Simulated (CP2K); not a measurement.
Band structure of HgRuO₃ (P1, 5 atoms in the cell).

```yaml
crystal:
  lattice:
    - [3.94433, 0.00000, 0.00000]
    - [0.00000, 3.94433, 0.00000]
    - [0.00000, 0.00000, 3.94433]
  atoms:
    - { symbol: Hg, position: [0.02045, 0.01935, 0.02356] }
    - { symbol: Ru, position: [0.50266, 0.48474, 0.50720] }
    - { symbol: O, position: [0.48096, 0.51607, 0.99138] }
    - { symbol: O, position: [0.00968, 0.49085, 0.48802] }
    - { symbol: O, position: [0.48626, 0.98899, 0.48985] }
```

Method of the run: PBEsol, GPW, DZVP-MOLOPT-SR-GTH basis, GTH-PBE potentials (GTH_POTENTIALS) (CP2K).

Settings: CUTOFF = 500 Ry; REL_CUTOFF = 40 Ry; SMEAR/METHOD = FERMI_DIRAC; ELECTRONIC_TEMPERATURE = 1578.21 K; KPOINTS/SCHEME = MONKHORST-PACK 5 5 5; XC_FUNCTIONAL = PBE:PBESOL; Hg/BASIS_SET = DZVP-MOLOPT-SR-GTH; Hg/POTENTIAL = GTH-PBE-q12; Ru/BASIS_SET = DZVP-MOLOPT-SR-GTH; Ru/POTENTIAL = GTH-PBE-q16; O/BASIS_SET = DZVP-MOLOPT-SR-GTH; O/POTENTIAL = GTH-PBE-q6; METHOD = GPW; EPS_DEFAULT = 1e-10.

The starting cell comes from a database of computed structures (which also holds hypothetical and non-ambient phases and stackings), without a prior relaxation at this level. Its atoms were displaced at random from the sites of space group no. 221. Spin-orbit coupling is off. Spin polarisation is off. Values carry the incompleteness of an atom-centred basis. The potentials were made for another functional than the one used.

Levels in eV from the Fermi level, bands 19 to 24:
```json
[
 {"point": "Γ", "19": "-2.69", "20": "-2.59", "21": "-2.56", "22": "-2.18", "23": "-2.00", "24": "-1.85"},
 {"point": "X", "19": "-2.63", "20": "-2.20", "21": "-2.04", "22": "-1.69", "23": "0.20", "24": "0.26"},
 {"point": "M", "19": "-3.64", "20": "-3.26", "21": "-1.39", "22": "-0.18", "23": "0.38", "24": "0.44"},
 {"point": "R", "19": "-1.64", "20": "-1.54", "21": "-1.53", "22": "-0.86", "23": "0.63", "24": "0.65"}
]
```

Bands cross the Fermi level along this path, so the cell is metallic at this level.

Higher empty bands are left out: an atom-centred basis made for the valence describes them poorly.
